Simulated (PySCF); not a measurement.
Gas-phase reaction: 2 CH2F2 ⇌ CH3CF3 + HF

Energies from PySCF, thermal terms from the rigid-rotor harmonic-oscillator model, ideal gas at 1 bar. † marks an energy on the PBE0/def2-TZVP geometry and frequencies; other levels use their own. MP2 freezes the core. All species are closed-shell singlets. MP2 isn't extrapolated to the basis-set limit.

MP2/def2-SVP† gives ΔH°(298 K) = -130 kJ.

Problem. What do ωB97M-V/def2-TZVP†, BLYP/def2-TZVP†, PBE0/def2-TZVP give?

Solution. ωB97M-V/def2-TZVP†: -115 kJ; BLYP/def2-TZVP†: -87 kJ; PBE0/def2-TZVP: -111 kJ. For scale, ΔH°(298 K) is -130 kJ at this level, -115 kJ at ωB97M-V/def2-TZVP†, and runs from -130 to -34 kJ over the 20 levels computed.
